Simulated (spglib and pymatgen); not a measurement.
Film: Mo3P, I-4 (No. 82), a = b = 9.8579 Å, c = 4.8476 Å, α = β = γ = 90.00°.

Substrate: Si, Fd-3m, origin choice 1 (No. 227), a = b = c = 5.4437 Å, α = β = γ = 90.00°; face (001).

Task: Find a small coincidence cell for low-index faces of Mo3P on Si (001), and its misfit.

Result: One answer among several that fit: lattice matching after Zur and McGill, cells up to 250 Å², about 3 % in length and 1 % in angle, strain as put on the film; geometry alone, chemistry at the interface ignored.

```
film face  film meshes  substrate meshes  area (Å²)  side 1 (Å)  side 2 (Å)  angle (°)  strain 1 (%)  strain 2 (%)
---------  -----------  ----------------  ---------  ----------  ----------  ---------  ------------  ------------
(001)                2                13      192.6       13.88       13.88       90.0          -0.4          -0.4
(100)                5                16      237.1       10.89       21.77       90.0          -0.9          +0.1
(110)             none                 –          –           –           –          –             –             –
(101)             none                 –          –           –           –          –             –             –
```

Si: Coordinates from mp-149 of the Materials Project (computed, not measured).

Structure: Materials Project mp-1189099, relaxed with DFT. Worked out with spglib and pymatgen to 0.01 Å.
